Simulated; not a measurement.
# Relaxing random alloy of the MnP-type NiSi-NiGe line, x = 0.625 (64 atoms), part 2 of 3

Wanted: the relaxed structure of random alloy of the MnP-type NiSi-NiGe line, x = 0.625 (64 atoms) and its electronic structure.

Kohn-Sham DFT, PBE, PAW (set soft_2), plane waves.

The cell: 32 Ni, 12 Si and 20 Ge. The host structure and its lattice constant were typed by rule, without a check against the phase diagram. The main run has no spin polarisation.

So far. Step 3 (Cell and atoms relaxed): The relaxation changed the energy by -20.0 meV/atom, and atoms moved by 0.082 Å r.m.s., 0.14 Å at most.

## 5. Single point at the relaxed geometry

The electronic structure is read at the final geometry, in a run of its own.

input.yaml

```yaml
crystal:
  lattice:
    - [10.7598, 0.0018, -0.00122]
    - [0.00115, 6.72793, -0.00165]
    - [-0.00132, -0.00278, 11.63819]
  atoms:
    - { symbol: Ni, position: [0.00416, 0.10842, 0.09946] }
    - { symbol: Ni, position: [0.23698, 0.37533, 0.34263] }
    - { symbol: Ni, position: [0.50083, 0.36449, 0.40309] }
    - { symbol: Ni, position: [0.24447, 0.1187, 0.15767] }
    [... 54 atom lines left out ...]
    - { symbol: Ni, position: [0.00048, 0.87651, 0.90601] }
    - { symbol: Ni, position: [0.75975, 0.63574, 0.6525] }
    - { symbol: Ge, position: [0.59686, 0.62699, 0.78924] }
    - { symbol: Si, position: [0.66252, 0.87544, 0.53793] }
    - { symbol: Si, position: [0.91021, 0.87677, 0.70912] }
    - { symbol: Ge, position: [0.84424, 0.62911, 0.95978] }
kpoints:
  mp_grid: { grid: [2, 3, 2] }
hamiltonian:
  xc: pbe
scf:
  occupations: { method: fermi_dirac, width: 0.1 }
output:
  forces: true
  stress: true
  populations: true
  dos:
    method: { smearing: { sigma: 0.08 } }
    de: 0.05
    projected: { site_lists: { Ge: [Ge], Ni: [Ni], Si: [Si] } }
  eigenvalues: true
  write_density: true
  write_potential: true
  volumetric_format: npy
```

The run is started by

```bash
dft run input.yaml --threads 11 --pin off --max-ram 102400MiB --backend cuda --events-out ev --progress --plain --runs-dir out
```

Numbers of over 12 decimals in the logs are rounded to 6 here.

The program printed:

```text
[...]
GPU FFT provider: cuFFT
GPU libraries: cuBLAS 13.8.2, cuFFT 12.4.0, cuSOLVER 12.3.4
Crystal: 64 atoms, lattice volume = 842.502 Å³
Basis set: ecut = 420 eV, 16503 PW (Γ), exchange–correlation on 144×90×160 points (8 copies of the dense FFT grid, shifted against one another)
Bands: 543, of which v1, the nominal top of the filled ones, is band 452 counted from 1 (451 counted from 0)
Symmetry: 1 space group operations
[...]
k-points: 8 of 12 (time reversal used)
[...]
GPU buffer pool allocated for 259200 grid points (all kernels)
[...]
SCF iter   1: F=—  HF=-280424.742300 eV  |F-HF|=—  |Δ(HF+E_count)|=         —  Δρ=4.22e-3  dr2=8.37e-2  ethr=1.77e-3  ⟨swp⟩=5.0  Hψ=14878  notcnv=0  defer=107
[...]
SCF iter   9: F=-280424.738635 eV  HF=-280424.738635 eV  |F-HF|=1.24e-7  |Δ(HF+E_count)|=   3.60e-8  Δρ=2.10e-6  dr2=8.64e-8  ethr=1.11e-11  ⟨swp⟩=15.4  Hψ=47008  notcnv=0
SCF 1 converged in 9 iterations: F = -280424.738635 eV  dr2 = 8.64e-8
[...]
SCF converged after 9 iterations
Free energy (F): -280424.738635 eV
[...]
Internal energy: -280424.239403 eV  (E = F + TS)
E sigma→0 (E₀):  -280424.489019 eV
Entropy (-TS):   -0.499232 eV (-7.801 meV/atom)
Fermi energy:    14.902289 eV
[...]
--- Forces (eV/Å), atoms counted from 1 ---
  atom   1  Ni    -0.00075173    -0.00264662     0.00078734
  atom   2  Ni    -0.00119386     0.00088512    -0.00239069
  atom   3  Ni    -0.00049148    -0.00238308    -0.00215367
  atom   4  Ni    -0.00070128     0.00338046     0.00063692
  atom   5  Si    -0.00345713     0.00040591    -0.00480189
  atom   6  Ge    -0.00027795     0.00224132    -0.00127026
  atom   7  Ge    -0.00067121    -0.00426720     0.00058071
  atom   8  Ge    -0.00041415    -0.00081330     0.00018197
  atom   9  Ni    -0.00177162     0.00368998     0.00258938
  atom  10  Ni     0.00315713     0.00070969     0.00234274
  atom  11  Ni    -0.00099427     0.00365628     0.00128275
  atom  12  Ni     0.00155194     0.00233830     0.00488591
  atom  13  Ge     0.00149366     0.00408943    -0.00182677
  atom  14  Si     0.00760485     0.00012606     0.00244283
[...]
atom  63  Si    -0.00055373     0.00394677    -0.00022288
  atom  64  Ge    -0.00619662    -0.00213426    -0.00124105
  max |Σ_I F_I| component: 3.45e-5 eV/Å
--- Stress (GPa, compression-positive) ---
       -0.003048      -0.006180       0.004579
       -0.006180       0.015565      -0.001563
        0.004579      -0.001563       0.020115
  P = ⅓ Tr σ = 0.0109 GPa (0.109 kbar)
--- Band table (eV; the first three rows and the last of 8) ---
[...]
--- Löwdin populations: 64 sites ---
  site symbol       q [e]
     0     Ni     17.4810
     1     Ni     17.4814
     2     Ni     17.4778
[...]
63     Ge     14.3523
  spilling = 0.007169 (of n_electrons = 904.000000)
```

Wall time 4.8 s (1 × NVIDIA H100 80GB HBM3 with 11 threads of AMD EPYC 7R13 (Zen 3), shared host); peak memory 2.6 GiB.

That memory is the host's; the program planned up to 35.5 GiB on the GPU.

Read from the output:

| Property | Result |
| --- | --- |
| free energy | -280424.7386 eV |
| free energy per atom | -4381.6365 eV/atom |
| SCF cycles | 9 |
| pressure | 0.01088 GPa |
| r.m.s. force component | 0.00296 eV/Å |
| longest force | 0.00996 eV/Å |
| Fermi energy | 14.9 eV |
| levels partly filled by over 2 per cent | 58 |
| spilling of the projection | 0.007169 |

Density of states as counts of states in windows of 1 eV (from the Fermi level), total and the larger projections:

```tsv
from (eV)	to (eV)	total	Ni d	Ge p	Si p	Ge s	Ni s
-14	-13	0.0	0.0	0.0	0.0	0.0	0.0
-13	-12	3.9	0.0	0.3	0.2	1.4	1.5
-12	-11	9.1	0.1	1.2	0.7	3.6	2.3
-11	-10	9.8	0.3	1.5	0.9	4.1	1.4
-10	-9	12.1	0.6	1.8	1.1	5.4	1.4
-9	-8	20.4	2.2	2.1	1.1	8.4	1.9
-8	-7	8.7	1.4	0.6	0.4	2.1	0.4
-7	-6	4.9	0.9	1.8	1.2	0.2	0.7
-6	-5	26.4	6.8	9.1	5.9	1.1	2.3
-5	-4	31.8	14.1	8.0	5.2	1.2	2.1
-4	-3	91.0	66.9	12.0	7.4	0.8	1.8
-3	-2	118.0	102.1	8.0	4.0	0.5	0.8
-2	-1	88.8	76.5	5.5	3.1	0.9	0.8
-1	0	23.0	14.1	3.9	2.3	1.0	0.4
0	1	26.8	11.0	6.8	4.2	2.1	0.9
1	2	23.2	6.9	7.0	4.2	1.7	1.1
2	3	24.3	5.1	8.4	4.9	1.3	2.1
3	4	27.4	3.8	10.0	5.9	1.1	3.3
4	5	20.9	2.0	8.0	4.7	0.6	2.2
```

Between -26 and -14 eV lie 200 more states.

The stored curve holds about 648 of the 904 electrons; the rest, give or take the few that broadening carries across the Fermi level, lie in deeper levels below its range.

The levels nearest the highest filled one (over half full), pooled over k-points and spins:

```tsv
level less the highest filled one (eV)	occupation
-0.0492	1.41
-0.0408	1.37
-0.0322	1.33
-0.0221	1.29
-0.0127	1.24
0	1.18
0.112	0.64
0.161	0.447
0.184	0.373
0.186	0.366
0.192	0.349
0.202	0.32
```

Electrostatic potential energy in the ac plane at fractional y = 0.115, with atoms of Ni and Si and Ge within 0.2 Å of it. With pseudopotentials it is smooth inside the atoms' cores, unlike the true potential.

Ten even steps from '_' (-51 eV) to '@' (18 eV), each cell a mean:
```
@@@@@@@@@@@@@@%%**==::--++%%@@@@@@@@@@@@@@@@%%**==::--++%%@@
@@@@@@@@@@@@@@@@##==--==**%%@@@@@@@@@@@@@@@@@@**==--==**%%@@
@@@@%%%%@@@@@@@@@@######%%@@@@@@@@%%%%@@@@@@@@%%######%%@@@@
%%##++++**%%@@@@@@@@@@@@@@@@@@%%**++++**%%@@@@@@@@@@@@@@@@@@
##++----==##@@@@@@@@@@@@@@@@@@##++----==##@@@@@@@@@@@@@@@@@@
%%++==--++##@@@@@@@@@@@@@@@@@@%%++==--++##@@@@@@@@@@@@@@@@@@
@@%%##**##%%##**##%%@@@@@@@@@@@@%%######%%##****##@@@@@@@@@@
%%%%@@@@@@##--__..++@@@@@@@@%%%%%%@@@@@@%%--____--%%@@@@@@%%
..==##@@@@##::____==%%@@@@##==::==##@@@@%%--____--%%@@@@**--
__..**@@@@%%**==++##@@@@@@++______++@@@@@@##++++##@@@@%%==__
::==%%@@@@@@@@@@%%%%%%@@@@##--..--##@@@@@@@@@@@@%%%%%%%%**--
%%@@@@@@@@@@@@@@##**++**##%%%%%%%%@@@@@@@@@@@@%%**++++##%%%%
@@@@@@@@@@@@@@%%**==--==**%%@@@@@@@@@@@@@@@@%%**==----++%%@@
@@@@@@@@@@@@@@%%**==--==**%%@@@@@@@@@@@@@@@@@@##==--==**%%@@
@@@@%%%%@@@@@@@@%%##**##%%@@@@@@@@@@@@@@@@@@@@%%##**##%%@@@@
%%**====**@@@@@@@@@@@@@@@@@@@@@@##++==**%%@@@@@@@@@@@@@@@@@@
##--____--%%@@@@@@@@@@@@@@@@@@%%==____::##@@@@@@@@@@@@@@@@@@
##==....==%%@@@@@@@@@@@@@@@@@@%%++....--##@@@@@@@@@@@@@@@@@@
@@%%####%%%%**++**%%@@@@@@@@@@@@%%##**##%%##++**%%@@@@@@@@@@
##%%@@@@@@**..__..++@@@@@@@@%%%%%%@@@@@@##::____==%%@@@@@@%%
..--##@@@@**..__..++@@@@@@##--..--##@@@@##::____==%%@@@@**::
__..++@@@@%%**++**%%@@@@@@++______++@@@@@@##++++##@@@@%%++__
::==%%@@@@@@@@@@@@%%%%%%%%##--::--##@@@@@@@@@@@@%%%%%%%%##--
%%@@@@@@@@@@@@@@##**++++##%%%%%%%%@@@@@@@@@@@@##++++++##%%%%
```
Columns run along a (10.8 Å; values clipped at the 3rd and 97th percentile), rows up along c (11.6 Å). Atoms in or near the plane, at fractional coordinates: Ni at (0.00, 0.10), Ni at (0.24, 0.16), Si at (0.09, 0.29), Ge at (0.34, 0.46), Ni at (0.00, 0.60), Ni at (0.25, 0.65), Ge at (0.10, 0.79), Ge at (0.34, 0.96), Ni at (0.51, 0.10), Ni at (0.75, 0.16), Si at (0.60, 0.29), Ge at (0.85, 0.46), Ni at (0.51, 0.59), Ni at (0.76, 0.66) and more.

Valence density in the ac plane at fractional y = 0.115, with atoms of Ni and Si and Ge within 0.2 Å of it. It is the smooth field of the valence electrons, not physical close to the nuclei.

Ten steps, logarithmic in the rise over the least value, from '0' (0 e/Å³) to '9' (45 e/Å³), each cell a mean:
```
000000002697310000000002697310
000000001575200000000001575200
000000000111000000000000111000
013320000000000023420000000000
148851000000000148851000000000
136741000000000137741000000000
012211222100000012211233100000
111002587310001111001588510001
641002688410025652001588510125
973001243100137983100233200148
641000011111125752000001111125
100000001343111110000001243111
000000002697210000000002697310
000000002575200000000001476210
000000001121000000000000121100
010000000000000011000000000000
000001000000000000001000000000
000011000000000000011100000000
111111233100000011111233100000
211012797310001111012688410001
752002797300025752002688410026
973101343100137984101243100148
641000001111125652000001111125
100000001243111110000001243111
```
Columns run along a (10.8 Å), rows up along c (11.6 Å). Atoms in or near the plane, at fractional coordinates: Ni at (0.00, 0.10), Ni at (0.24, 0.16), Si at (0.09, 0.29), Ge at (0.34, 0.46), Ni at (0.00, 0.60), Ni at (0.25, 0.65), Ge at (0.10, 0.79), Ge at (0.34, 0.96), Ni at (0.51, 0.10), Ni at (0.75, 0.16), Si at (0.60, 0.29), Ge at (0.85, 0.46), Ni at (0.51, 0.59), Ni at (0.76, 0.66) and more.

Within 0.4 eV of the Fermi level the largest share is Ni d (53 % of the projected weight).

The surroundings of Ni43, picked at random, nearest first, numbered as they follow in the input and with coordinates relative to it.

```tsv
atom	x	y	z	distance (Å)
Ni43	0.00	0.00	0.00	0.00
Ge6	1.72	0.01	1.61	2.35
Ge13	1.09	-1.66	-1.30	2.37
Ge29	1.04	1.67	-1.34	2.38
Ge64	-1.61	1.71	0.65	2.44
Ge48	-1.62	-1.70	0.66	2.44
Si47	-0.97	0.00	-2.27	2.46
Ni42	-2.62	0.00	-0.72	2.71
Ni10	2.77	0.07	-0.66	2.85
Ni17	0.12	1.80	2.26	2.89
Ni1	0.11	-1.79	2.27	2.90
Ni59	0.07	-3.35	0.02	3.35
Ni59	0.07	3.38	0.02	3.38
```

## 6. K-mesh 3×4×3

A denser mesh tests the sampling of the Brillouin zone.

Changes to input.yaml since step 5:

```diff
@@ -8,3 +8,3 @@
 kpoints:
-  mp_grid: { grid: [2, 3, 2] }
+  mp_grid: { grid: [3, 4, 3] }
 hamiltonian:
@@ -22,4 +22 @@
   eigenvalues: true
-  write_density: true
-  write_potential: true
-  volumetric_format: npy
```

The program printed:

```text
[...]
concurrent solve slots: 10 of 11 are kept, ahead of what memory takes: no pass of the eigensolver takes more rounds on 10
[...]
GPU FFT provider: cuFFT
GPU libraries: cuBLAS 13.8.2, cuFFT 12.4.0, cuSOLVER 12.3.4
Crystal: 64 atoms, lattice volume = 842.502 Å³
Basis set: ecut = 420 eV, 16503 PW (Γ), exchange–correlation on 144×90×160 points (8 copies of the dense FFT grid, shifted against one another)
Bands: 543, of which v1, the nominal top of the filled ones, is band 452 counted from 1 (451 counted from 0)
Symmetry: 1 space group operations
[...]
k-points: 19 of 36 (time reversal used)
[...]
GPU buffer pool allocated for 259200 grid points (all kernels)
[...]
SCF iter   1: F=—  HF=-280424.417976 eV  |F-HF|=—  |Δ(HF+E_count)|=         —  Δρ=3.32e-3  dr2=6.93e-2  ethr=1.77e-3  ⟨swp⟩=5.0  Hψ=35212  notcnv=0  defer=442
[...]
SCF iter   8: F=—  HF=-280424.421199 eV  |F-HF|=—  |Δ(HF+E_count)|=   4.26e-7  Δρ=5.03e-6  dr2=2.58e-7  ethr=2.42e-10  ⟨swp⟩=2.0  Hψ=15538  notcnv=0  defer=541
SCF iter   9: F=-280424.421199 eV  HF=-280424.421199 eV  |F-HF|=8.13e-8  |Δ(HF+E_count)|=   2.63e-8  Δρ=1.95e-6  dr2=6.76e-8  ethr=1.11e-11  ⟨swp⟩=9.6  Hψ=44054  notcnv=0
SCF 1 converged in 9 iterations: F = -280424.421199 eV  dr2 = 6.76e-8
[...]
SCF converged after 9 iterations
Free energy (F): -280424.421199 eV
[...]
Internal energy: -280423.755798 eV  (E = F + TS)
E sigma→0 (E₀):  -280424.088498 eV
Entropy (-TS):   -0.665401 eV (-10.397 meV/atom)
Fermi energy:    14.883187 eV
[...]
Σ components = -280424.421199   (vs F -280424.421199, Δ=0.00e0)
--- Forces (eV/Å), atoms counted from 1 ---
  atom   1  Ni     0.00945451    -0.00088179    -0.00311844
  atom   2  Ni    -0.02197924    -0.00357347    -0.01058704
  atom   3  Ni    -0.00226616    -0.00083715     0.00361381
  atom   4  Ni    -0.00679320    -0.00153892     0.00374658
[...]
atom  64  Ge     0.01330749    -0.00830300    -0.01424786
  max |Σ_I F_I| component: 4.31e-5 eV/Å
--- Stress (GPa, compression-positive) ---
       -0.023328      -0.002651      -0.004576
       -0.002651       0.583865      -0.001789
       -0.004576      -0.001789      -0.248150
  P = ⅓ Tr σ = 0.1041 GPa (1.041 kbar)
--- Band table (eV; the first three rows and the last of 19) ---
[...]
--- Löwdin populations: 64 sites ---
  site symbol       q [e]
     0     Ni     17.4788
     1     Ni     17.4794
     2     Ni     17.4766
[...]
63     Ge     14.3546
  spilling = 0.007159 (of n_electrons = 904.000000)
```

Run time: 8.9 s. Hardware: 1 × NVIDIA H100 80GB HBM3 with 11 threads; peak memory 3.1 GiB.

That memory is the host's; the program planned up to 42.3 GiB on the GPU.

Geometry and reference: those of the single point at the relaxed geometry.

Forces differ from those of the single point at the relaxed geometry by 9.0 meV/Å r.m.s.; the energy by +5.0 meV/atom and the pressure by +0.093 GPa. It took 8.9 s and 9 cycles; the reference's time can't be set against it, since the two runs asked for unlike analyses.

(Part 2 of 3 ends here.)

[Logs are printed without paths, hosts, clocks, repeated set-up lines and the standing remarks that a program may print on its own settings, such as how far it seeks lower states.]

[Hosts, paths, dates, database ids (printed as entryN), source tags and the programs' standing remarks are cut or masked in the printed files.]
